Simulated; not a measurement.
# Step by step: energy of one form of AgO over another

Consider the energy of one form of AgO over another. The value is E(A) − E(B), in meV per atom.

A: AgO (P2₁/c), 8 atoms in the cell; this is a cell whose start was taken from, or built on, an entry of a structure database, and that this text hasn't matched to a measured one.
```yaml
crystal:
  lattice:
    - [0.00000, 3.72097, 0.00000]
    - [-1.62978, 0.00000, 5.35545]
    - [5.76074, 0.00000, 0.00611]
  atoms:
    - { symbol: Ag, position: [0.50000, 0.50000, 0.00000] }
    - { symbol: Ag, position: [0.00000, 0.00000, 0.00000] }
    - { symbol: Ag, position: [0.50000, 0.00000, 0.50000] }
    - { symbol: Ag, position: [0.00000, 0.50000, 0.50000] }
    - { symbol: O, position: [0.18444, 0.28211, 0.70707] }
    - { symbol: O, position: [0.81556, 0.71789, 0.29293] }
    - { symbol: O, position: [0.68444, 0.21789, 0.29293] }
    - { symbol: O, position: [0.31556, 0.78211, 0.70707] }
```

B: AgO (Cccm), 4 atoms in the cell; this is a structure built by hand that this text hasn't matched to a measured one; metallic (partly filled levels) with PBE.
```xyz
4
Lattice="-2.3312 2.3249 -0.0054 -2.3312 -2.3249 -0.0054 -0.0144 0.0000 5.5643" Properties=species:S:1:pos:R:3 pbc="T T T"
Ag    -1.1728     1.1625     2.7795
Ag    -3.4968     1.1625    -0.0080
O     -2.3348    -2.3246     1.3857
O     -2.3420     2.3246     4.1679
```

The program with PAW potentials; structures come from PBE relaxations, nuclei static, no net charge. The program runs with its default PAW set. Other levels take these structures, unless marked own geometry. The lattices are those relaxed with PBE, so at other levels the solids can be strained, which adds to the spread. A dispersion term (D3(BJ), or D4 for r2SCAN) was computed beside these levels and is taken off wherever the name lacks it. The PAW files were made for PBE and serve at the other functionals too. Space groups of crystals are read within 0.01 Å.

Total energies of the cells in eV, at zero smearing width. They compare only within one column; the weights balance every element.

| cell | atoms | weight | r2SCAN | r2SCAN (own geometry) |
|---|---|---|---|---|
| A: AgO (P2₁/c) | 8 | +1 | -32680.86343 | -32680.95501 |
| B: AgO (Cccm) | 4 | −2 | -16340.43765 | -16340.46819 |

r2SCAN: (-32680.86343) − 2 × (-16340.43765) = 0.012 eV; dividing by 8 atoms gives 1 meV/atom.

r2SCAN (own geometry): (-32680.95501) − 2 × (-16340.46819) = -0.019 eV; dividing by 8 atoms gives -2 meV/atom.
